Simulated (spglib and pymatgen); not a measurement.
Space group P-3m1 (No. 164); a = b = 4.511 Å, c = 7.523 Å, α = β = 90.00°, γ = 120.00°

| atom | site | symmetry | x | y | z |
|---|---|---|---|---|---|
| Eu | 1a | -3m. | 0.0000 | 0.0000 | 0.0000 |
| Zn | 2d | 3m. | 0.6667 | 0.3333 | 0.3615 |
| Sb | 2d | 3m. | 0.3333 | 0.6667 | 0.2674 |

In the conventional cell, repeated periodically, the Zn atom at (0.6667, 0.3333, 0.3615) of the first cell is replaced by Sc; no atom relaxes.

What space group results, and how do the sites split?

Trigonal, point group 3m (order 6, from 12), Pearson symbol hP5. (No energy is implied.) Sites in one of the equivalent settings:

Space group P3m1 (No. 156); a = b = 4.511 Å, c = 7.523 Å, α = β = 90.00°, γ = 120.00°

```csv
atom,site,symmetry,x,y,z
Eu,1a,3m.,0.0000,0.0000,0.0000
Sc,1c,3m.,0.6667,0.3333,0.3615
Zn,1b,3m.,0.3333,0.6667,0.6385
Sb,1c,3m.,0.6667,0.3333,0.7326
Sb,1b,3m.,0.3333,0.6667,0.2674
```

Structure: Materials Project mp-1069042, relaxed with DFT. (spglib and pymatgen; tolerance 0.01 Å.)
